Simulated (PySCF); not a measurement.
Gas-phase reaction: TaOCl₃ + 2 HOCl ⇌ TaCl₅ + O₂ + H₂O

Computed with PySCF and rigid-rotor harmonic-oscillator thermochemistry at 1 bar. † marks an energy on the PBE0/def2-TZVP geometry and frequencies; other levels use their own. CCSD(T) freezes the core. Open shells (unrestricted): O₂ (multiplicity 3); the rest are closed-shell singlets. B3LYP is the form with VWN-RPA correlation. Ta: scalar-relativistic def2 core potential, no spin-orbit coupling. CCSD(T) isn't extrapolated to the basis-set limit.

```csv
level,"ΔH°(298 K), kJ"
B3LYP/def2-TZVP†,-88
BLYP/def2-TZVP†,-73
CCSD(T)/def2-SVP†,___
PBE/def2-SVP,-133
PBE0/def2-QZVP†,-109
PBE0/def2-SVP†,___
PBE0/def2-TZVP,-112
r2SCAN/def2-TZVP†,___
ωB97M-V/def2-TZVP†,-93
ωB97X-V/def2-TZVP†,___
```

Q: Complete the blanks.

A: 
- CCSD(T)/def2-SVP†, ΔH°(298 K), kJ: -128
- PBE0/def2-SVP†, ΔH°(298 K), kJ: -156
- r2SCAN/def2-TZVP†, ΔH°(298 K), kJ: -130
- ωB97X-V/def2-TZVP†, ΔH°(298 K), kJ: -102
